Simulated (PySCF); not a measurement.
PySCF job for Zn(F)(NH2) (FH2NZn), SMILES [NH2][Zn][F], PBE0/pcSseg-2. Geometry optimised at PBE-D3(BJ)/def2-TZVP. The values are those of a single conformer.

```python
import numpy as np
from pyscf import gto, scf, dft
from pyscf.prop.nmr import rks as nmr

mol = gto.M(
    atom='''
    Zn   -0.02808556   -0.01500745    0.00000000
    F    -1.78709640    0.01720735   -0.00000000
    N     1.78695974    0.13147602   -0.00000000
    H     2.20885805   -0.31248737   -0.81939156
    H     2.20885805   -0.31248736    0.81939156
    ''',
    basis='pcSseg-2',
    charge=0,
    spin=0,
    max_memory=1600,
    verbose=3,
)
mf = dft.RKS(mol, xc='pbe0').density_fit(auxbasis='def2-universal-jkfit')
mf.grids.level = 3
mf.conv_tol = 1e-10
mf.max_cycle = 100
mf.kernel()
n = nmr.NMR(mf)
n.verbose = 2
n.max_cycle_cphf = 60
sigma = n.kernel()
print('atom   isotropic/ppm   span/ppm')
for i, s in enumerate(sigma):
    w = np.linalg.eigvalsh((s + s.T) / 2)
    print(f'{mol.atom_symbol(i):2s}{i + 1:3d} {w.mean():14.3f} {w[2] - w[0]:11.3f}')
```

Output:

```
converged SCF energy = -1934.93274427142
atom   isotropic/ppm   span/ppm
Zn  1       1657.727    1260.880
F   2        414.926     117.140
N   3        280.695      40.930
H   4         31.631      22.116
H   5         31.631      22.116
```

The run converged.

Cost: roughly 20 core-seconds.
